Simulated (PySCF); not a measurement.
All values below come from PBE0-D3(BJ)/def2-TZVP run with PySCF 2.14.0. Isolated molecules, 0 K electronic values unless said otherwise. 

Reference species (SMILES): `[SiH2]1[SiH2]B1` (neutral, multiplicity 1).

The LUMO is -1.67 eV. The HOMO comes out as -6.70 eV.

Changed species: `[H]/B=[SiH]\[SiH3]`.

Problem. What does the change do to the LUMO and HOMO?

Solution. the LUMO falls by 1.10 eV, to -2.77 eV; the HOMO rises by 0.67 eV, to -6.03 eV.
